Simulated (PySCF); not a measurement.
Gas-phase reaction: 5 GeF₂ + 2 BrF → GeBr₂ + 4 GeF₃

Computed with PySCF and rigid-rotor harmonic-oscillator thermochemistry at 1 bar. † marks an energy on the PBE0/def2-TZVP geometry and frequencies; other levels use their own. CCSD(T) freezes the core. 6-31G* has spherical d functions here. Open shells (unrestricted): GeF₃ (multiplicity 2); the rest are closed-shell singlets. B3LYP is the form with VWN-RPA correlation. Br, Ge: all electrons, no relativistic terms. GeF₃: computed as isolated molecules; such fragments, hydroxides, amides, oligomers or adducts are transient or little studied in the gas. CCSD(T) isn't extrapolated to the basis-set limit; its ΔH°(298 K) is -355.7 kJ in def2-SVP and -352.5 kJ in def2-TZVPP. The harmonic model lacks anharmonicity and excited electronic states, which grow with temperature; levels with a mode under 35 cm⁻¹ are left out. Soft modes under 120 cm⁻¹ make the harmonic entropy rough for GeBr₂.

ΔH° and ΔS° at 298 K: B3LYP/6-31G* -271 kJ, -291 J/K; CCSD(T)/def2-TZVPP† -352 kJ, -294 J/K; HF/6-31G* -494 kJ, -302 J/K; HF/def2-TZVP† -516 kJ, -294 J/K.

Task: With the heat capacities included, give log10 K (1 bar) at 500, 600, 800, 1800, 2500 K from B3LYP/6-31G*, CCSD(T)/def2-TZVPP†, HF/6-31G*, HF/def2-TZVP†.

Result: 
```tsv
T (K)	B3LYP/6-31G*	CCSD(T)/def2-TZVPP†	HF/6-31G*	HF/def2-TZVP†
500	13.2	21.5	35.9	38.6
600	8.6	15.5	27.4	29.7
800	2.9	8.0	16.8	18.6
1800	-6.3	-4.1	-0.4	0.6
2500	-8.1	-6.6	-4.1	-3.2
```
